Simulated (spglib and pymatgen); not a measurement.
Space group P2₁/c (No. 14); a = 5.0700 Å, b = 6.0306 Å, c = 10.5001 Å, α = γ = 90.00°, β = 92.74°

```tsv
atom	site	symmetry	x	y	z
Cu	4e	1	0.2509	0.5005	0.0838
Cu	2a	-1	0.0000	0.0000	0.0000
H	4e	1	0.1793	0.2005	0.3751
C	4e	1	0.6666	0.1938	0.1809
O	4e	1	0.5686	0.1974	0.2919
O	4e	1	0.0688	0.1915	0.4498
O	4e	1	0.1143	0.5865	0.3335
O	4e	1	0.5512	0.2944	0.0845
```

Q: List the strongest reflections for Cu Kα radiation (λ = 1.54184 Å).

A: Simulated powder pattern, Cu Kα, λ = 1.54184 Å (kinematic, ideal powder, no thermal factors, no anomalous dispersion; the 30 strongest lines at most, above 1 %, up to 2θ = 90°):

| 2θ (°) | d (Å) | I/Imax (%) | hkl |
|---|---|---|---|
| 16.91 | 5.244 | 58 | (002) |
| 16.96 | 5.228 | 26 | (011) |
| 17.51 | 5.064 | 9.5 | (100) |
| 23.83 | 3.733 | 53 | (-1 0 2) |
| 24.77 | 3.595 | 100 | (111) |
| 28.11 | 3.174 | 9.9 | (-1 1 2) |
| 29.63 | 3.015 | 15 | (020) |
| 33.89 | 2.645 | 11 | (-1 1 3) |
| 34.31 | 2.614 | 24 | (022) |
| 34.62 | 2.591 | 18 | (120) |
| 35.19 | 2.551 | 36 | (113) |
| 37.88 | 2.375 | 19 | (-1 0 4) |
| 38.37 | 2.346 | 29 | (-1 2 2) |
| 39.16 | 2.301 | 36 | (-2 1 1)+(122) |
| 39.93 | 2.258 | 31 | (211) |
| 45.80 | 1.981 | 26 | (015) |
| 46.85 | 1.939 | 6.9 | (220) |
| 48.79 | 1.867 | 7.0 | (-2 0 4) |
| 48.81 | 1.866 | 19 | (-1 2 4) |
| 49.72 | 1.834 | 7.6 | (131) |
| 50.20 | 1.817 | 7.0 | (115) |
| 56.23 | 1.636 | 21 | (133) |
| 58.21 | 1.585 | 7.8 | (302) |
| 59.07 | 1.564 | 11 | (-2 3 1) |
| 59.64 | 1.550 | 17 | (231) |
| 61.82 | 1.501 | 12 | (-3 1 3) |
| 64.03 | 1.454 | 10.0 | (017) |
| 64.17 | 1.451 | 7.4 | (035)+(-3 0 4) |
| 66.93 | 1.398 | 7.3 | (-1 4 2) |
| 71.30 | 1.323 | 9.8 | (-2 2 6) |

Structure: Materials Project mp-23733, relaxed with DFT. Worked out with spglib and pymatgen to 0.01 Å.
